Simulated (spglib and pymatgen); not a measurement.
# NdCrGeO5 structure problem

NdCrGeO₅: orthorhombic, a = 7.5848 Å, b = 8.6367 Å, c = 5.8799 Å, α = 90.00°, β = 90.00°, γ = 90.00°.

Task: Compute d for (-1 0 1) and (3 0 -1) and their interplanar angle.

Result: d(-1 0 1) = 4.647 Å, d(3 0 -1) = 2.323 Å, angle between normals 151.1°; both lie in the zone [010].

Task: Compute d for (3 -2 -1) and (013) and their interplanar angle.

Result: d(3 -2 -1) = 2.046 Å, d(013) = 1.911 Å, angle between normals 116.4°; both lie in the zone [-5 -9 3].

Task: Compute d for (1 3 -1) and (132) and their interplanar angle.

Result: d(1 3 -1) = 2.447 Å, d(132) = 1.985 Å, angle between normals 67.1°; both lie in the zone [3 -1 0].

Structure: Materials Project mp-1210145, relaxed with DFT. Analysis: spglib and pymatgen, 0.01 Å.
